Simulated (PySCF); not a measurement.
Energy landscape of H2Al, doublet: symmetric bend, bond length relaxed. Scanned: H-Al-H angle. Other coordinates (Al-H bond length) were minimised at B3LYP/def2-TZVP.

Calculation: CCSD(T) on UHF/cc-pVTZ, 5 core orbitals frozen in PySCF.

Scanned values (°): 180, 172, 164, 156, 148, 140, 132, 124, 116, 108, 100, 92, 84, 76, 68, 60.

At which scan points does the profile have its minima and maxima, and how high do they lie?

Lower than their neighbours: 116° (0.0 kJ/mol). Higher than their neighbours: 180° (95.3 kJ/mol, end of the scan), 60° (169.7 kJ/mol, end of the scan). The whole profile spans 169.7 kJ/mol.
